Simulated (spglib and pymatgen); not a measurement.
Space group P6₃/mmc (No. 194); a = b = 7.7121 Å, c = 18.7997 Å, α = β = 90.00°, γ = 120.00°

```csv
atom,site,symmetry,x,y,z
Rb,2b,-6m2,0.0000,0.0000,0.2500
Rb,4f,3m.,0.3333,0.6667,0.0633
Mo,4f,3m.,0.6667,0.3333,0.1740
Br,12k,.m.,0.3512,0.1756,0.0945
Br,6h,mm2,0.5017,0.0034,0.2500
```

### Question
Do the factor-group analysis of the Γ-point phonons.

### Answer
Point group 6/mmm, 28 atoms in the primitive cell, 84 modes. Γ = 5A1g + 2A2g + 6B1g + B2g + 6E1g + 8E2g + A1u + 6A2u + 2B1u + 5B2u + 8E1u + 6E2u. Acoustic: A2u + E1u. IR active: 5A2u + 7E1u. Raman active: 5A1g + 6E1g + 8E2g. Silent: 2A2g + 6B1g + B2g + A1u + 2B1u + 5B2u + 6E2u. (Labels as in phonopy's character tables, standard setting.)

### Question
Can this crystal be polar, piezoelectric or chiral, and how many independent tensor components has it?

### Answer
| Item | Result |
|---|---|
| Point group | 6/mmm |
| Centre of inversion | yes |
| Chiral (Sohncke) group | no |
| Spontaneous polarisation | forbidden |
| Dielectric tensor | 2 independent; non-zero ε11, ε22, ε33 |
| Piezoelectric tensor | all zero |
| Elastic tensor | 5 independent; non-zero C11, C12, C13, C22, C23, C33, C44, C55, C66 |

(Cartesian frame: a along x, b in the xy plane; Voigt indices.)

Structure: Materials Project mp-29459, relaxed with DFT. Analysis: spglib and pymatgen, 0.01 Å.
